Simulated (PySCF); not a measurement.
## From computed data to an observable: refractive index and permittivity of the vapour

HMoO, SMILES [OH][Mo] (connectivity only; charge and spin as stated), neutral, multiplicity 6.

Coordinates come from a PBE-D3(BJ)/def2-TZVPD optimisation. The multiplicity is an assumed one; other spin states were not compared. The def2 effective core potentials stand for the cores of Mo; spin–orbit coupling is left out.

ωB97X/def2-TZVPD run with PySCF gives a mean static polarisability of 67.6 bohr³ and a dipole moment of 2.57 D. Take an ideal gas at 298.15 K and 1 bar, whether or not the substance is that volatile.

**Question.** Work out n − 1 in the optical limit and the static ε − 1.

**Answer.** 
Polarisability volume α' = 67.6 × 0.148185 = 10.02 Å³. Number density N = p/kT = 2.43e-5 Å⁻³.
Dilute limit of Lorentz–Lorenz: n − 1 = 2π N α' = 0.0015.
Orientation term of Debye: μ²/(3kT) = 8.098 Å³ × μ²(D²) = 53.49 Å³.
ε − 1 = 4π N (α' + μ²/3kT) = 0.019. Orientation of the dipole supplies 84 % of the static response; it can't follow optical fields. Vibrational polarisation and dispersion are left out.
